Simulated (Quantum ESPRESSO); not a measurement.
## Quick settings and what they miss: BeS (F-43m, 2 atoms in the cell)

Self-consistent single point.

```xyz
2
Lattice="-2.3830 0.0000 2.3830 0.0000 2.3830 2.3830 -2.3830 2.3830 0.0000" Properties=species:S:1:pos:R:3 pbc="T T T"
Be     0.0000     0.0000     0.0000
S     -3.5746     3.5746     3.5746
```

Computed with PBEsol, SSSP 1.1.2 efficiency (PBE) pseudopotentials (plane waves; Quantum ESPRESSO 7.5).

Base settings: ecutwfc = 40 Ry; ecutrho = 320 Ry; occupations = smearing; smearing = gauss; degauss = 0.000734986 Ry; input_dft = pbesol; potentials = {Be: be_pbe_v1.4.uspp.F.UPF, S: s_pbe_v1.4.uspp.F.UPF}; K_POINTS = automatic 10 10 10 0 0 0; conv_thr = 1e-10 Ry.

Tight run (finer mesh or higher cutoff; not a proven limit): ecutwfc: 40 Ry → 56 Ry; ecutrho: 320 Ry → 448 Ry; conv_thr: 1e-10 Ry → 7.3e-11 Ry; K_POINTS: automatic 10 10 10 0 0 0 → automatic 14 14 14 0 0 0. It gave top of the valence band (on the code's own zero) 6.12 eV; gap on the k-point mesh 2.79 eV; pressure 5.17 GPa.

Quick runs, as changes from the base:
- A: the base itself
- B: ecutwfc: 40 Ry → 24 Ry; ecutrho: 320 Ry → 120 Ry; degauss: 0.000734986 Ry → 0.036749 Ry; input_dft: pbesol → default; pseudopotentials: {Be: be_pbe_v1.4.uspp.F.UPF, S: s_pbe_v1.4.uspp.F.UPF} → {Be: be_lda_v1.4.uspp.F.UPF, S: s_lda_v1.4.uspp.F.UPF}; K_POINTS: automatic 10 10 10 0 0 0 → automatic 3 3 3 0 0 0 [LDA (PZ)]
- C: ecutwfc: 40 Ry → 24 Ry; ecutrho: 320 Ry → 192 Ry; conv_thr: 1e-10 Ry → 7.3e-05 Ry; K_POINTS: automatic 10 10 10 0 0 0 → automatic 6 6 6 0 0 0
- D: ecutwfc: 40 Ry → 28 Ry; ecutrho: 320 Ry → 140 Ry; smearing: gauss → mp; degauss: 0.000734986 Ry → 0.019992 Ry; input_dft: pbesol → default; pseudopotentials: {Be: be_pbe_v1.4.uspp.F.UPF, S: s_pbe_v1.4.uspp.F.UPF} → {Be: be_lda_v1.4.uspp.F.UPF, S: s_lda_v1.4.uspp.F.UPF}; K_POINTS: automatic 10 10 10 0 0 0 → automatic 4 4 4 0 0 0 [LDA (PZ)]
- E: ecutwfc: 40 Ry → 32 Ry; ecutrho: 320 Ry → 256 Ry; conv_thr: 1e-10 Ry → 7.3e-06 Ry; K_POINTS: automatic 10 10 10 0 0 0 → automatic 2 2 2 1 1 1
- F: ecutwfc: 40 Ry → 20 Ry; ecutrho: 320 Ry → 160 Ry; smearing: gauss → cold; degauss: 0.000734986 Ry → 0.036749 Ry; K_POINTS: automatic 10 10 10 0 0 0 → automatic 2 2 2 0 0 0

Dashes: energy of B, D, another energy zero; gap of E, left out as unsure on this mesh or at this smearing.

Gaps are read on each run's own mesh, which may miss the band edges.

† marks runs with another functional, U, potentials or spin treatment: their distance from the tight run is not a convergence error alone.

The count of work is k-points × plane waves × bands × iterations; it is no time. 

The starting cell comes from a database of computed structures (which also holds hypothetical and non-ambient phases and stackings), without a prior relaxation at this level. Its lattice was rescaled by a random factor within 2.5 % of one. In the base run, with a pressure of about 5 GPa the cell is away from its equilibrium volume at this level.

```
run  energy less tight (meV/atom)  pressure less tight (GPa)  gap on the mesh less tight (eV)  count of work / tight
---  ----------------------------  -------------------------  -------------------------------  ---------------------
A                             1.3                      -0.16                            0.000                   0.28
B†                              –                     -20.56                            0.738                  0.011
C                           346.1                     -20.08                           -0.001                  0.025
D†                              –                      -9.54                           -0.031                  0.027
E                            54.9                      -1.85                                –                 0.0047
F                          1937.6                     -39.25                           -0.190                 0.0072
```

Among the runs at the tight run's level, the energy misses run from 1.3 to 1937.6 meV/atom.

Left out of this page: 1 run of the series outside the window shown, repeating another row's setting, or not comparable.
